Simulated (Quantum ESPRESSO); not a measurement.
Field gradients of Cs3SbF6 from PBE PAW (JTH datasets; density from pw.x of a modified build of Quantum ESPRESSO, gradients reconstructed from it by a script). The input of pw.x:

```
&CONTROL
  calculation = 'scf'
  prefix = 'x'
  pseudo_dir = './pseudo'
  outdir = './out'
  tprnfor = .true.
/
&SYSTEM
  ibrav = 0
  nat = 10
  ntyp = 3
  ecutwfc = 45
  ecutrho = 180
  occupations = 'fixed'
  nbnd = 46
/
&ELECTRONS
  conv_thr = 1e-11
/
ATOMIC_SPECIES
Cs 132.905 Cs.GGA_PBE-JTH.UPF
Sb 121.760 Sb.GGA_PBE-JTH.UPF
F 18.998 F.GGA_PBE-JTH.UPF
CELL_PARAMETERS angstrom
    0.000000000000     5.051545000000     5.051545000000
    5.051545000000     0.000000000000     5.051545000000
    5.051545000000     5.051545000000     0.000000000000
ATOMIC_POSITIONS crystal
Cs     0.750000000000     0.750000000000     0.750000000000
Cs     0.250000000000     0.250000000000     0.250000000000
Cs     0.500000000000     0.500000000000     0.500000000000
Sb     0.000000000000     0.000000000000    -0.000000000000
F      0.780900000000     0.219100000000     0.219100000000
F      0.219100000000     0.780900000000     0.780900000000
F      0.219100000000     0.780900000000     0.219100000000
F      0.780900000000     0.219100000000     0.780900000000
F      0.219100000000     0.219100000000     0.780900000000
F      0.780900000000     0.780900000000     0.219100000000
K_POINTS automatic
4 4 4 0 0 0
```
Geometry: a computed entry of the Materials Project; it was not checked against measured cells. It is Cs3SbF6 in Fm-3m; whether this form has been observed was not checked. Stability against distortions was not tested.

Vzz is the sum of three terms, each taken along its main axis: the smooth valence density, the ions (nucleus and frozen core) with the augmentation charges of all other spheres, and the all-electron minus smooth density in the atom's own sphere. The split hangs on the datasets.  Cores are frozen. Against all-electron runs on small test molecules, this scheme's |Vzz| missed by −6 to +4 % (−29 % in KF) on F.

| site | smooth valence density | ions and other spheres | own sphere | Vzz (a.u.) |
|---|---|---|---|---|
| F (atoms 5, 6, 7, 8, 9, 10) | -0.163 | 0.256 | (withheld) | (withheld) |

**Question.** What belongs in the gaps?

**Answer.** 
- F (atoms 5, 6, 7, 8, 9, 10), own sphere: 0.367
- F (atoms 5, 6, 7, 8, 9, 10), Vzz (a.u.): 0.459
